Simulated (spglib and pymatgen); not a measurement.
```cif
data_Al4Cs12Te12
_chemical_formula_sum 'Cs12 Al4 Te12'
_space_group_name_H-M_alt 'P21/c'
_space_group_IT_number 14
_space_group_name_Hall '-P 2ybc'
_cell_length_a 9.21029
_cell_length_b 14.61563
_cell_length_c 12.05184
_cell_angle_alpha 90.000
_cell_angle_beta 126.490
_cell_angle_gamma 90.000
loop_
_space_group_symop_operation_xyz
  'x, y, z'
  '-x, -y, -z'
  '-x, y+1/2, -z+1/2'
  'x, -y+1/2, z+1/2'
loop_
_atom_site_label
_atom_site_type_symbol
_atom_site_symmetry_multiplicity
_atom_site_Wyckoff_symbol
_atom_site_fract_x
_atom_site_fract_y
_atom_site_fract_z
_atom_site_occupancy
Cs1 Cs 4 e 0.35281 0.58060 0.11199 1
Cs2 Cs 4 e 0.12512 0.18958 0.41176 1
Cs3 Cs 4 e 0.37584 0.87529 0.01472 1
Al1 Al 4 e 0.06720 0.94106 0.15866 1
Te1 Te 4 e 0.14146 0.10687 0.11105 1
Te2 Te 4 e 0.64961 0.33468 0.19378 1
Te3 Te 4 e 0.11357 0.44219 0.23833 1
```

### Question
Which lines does a powder of this crystal give with Cu Kα radiation (λ = 1.54184 Å)?

### Answer
Simulated powder pattern, Cu Kα, λ = 1.54184 Å (kinematic, ideal powder, no thermal factors, no anomalous dispersion; the 30 strongest lines at most, above 1 %, up to 2θ = 90°):

```
2θ (°)  I/Imax (%)          hkl
------  ----------  -----------
20.73          8.8     (-1 3 1)
23.51           53     (-1 3 2)
24.22           42     (-2 1 3)
24.36           26        (040)
24.81          100        (210)
25.68           49     (-1 2 3)
26.32           54     (-1 4 1)
26.38           32        (131)
26.45           34     (-2 2 3)
29.73          8.9     (-2 0 4)
30.00           27        (122)
30.25           37        (023)
30.32           34        (230)
30.38           28     (-3 1 3)
31.76           16     (-3 2 2)
31.98           12        (051)
35.09           10     (-3 3 3)
36.90          9.9  (113)+(060)
41.12           11     (-4 2 3)
42.29          8.5     (-2 6 1)
44.32          8.6     (-1 5 4)
45.72          9.6     (-3 1 6)
46.02          9.5     (-1 7 2)
46.53           15        (162)
47.50           10        (213)
47.77          8.3     (-3 6 2)
49.22           16        (400)
49.85          8.0     (-3 5 5)
51.87           12     (-5 2 3)
54.13          9.3        (332)
```

Structure: Materials Project mp-1193748, relaxed with DFT. By spglib and pymatgen, symprec 0.01 Å.
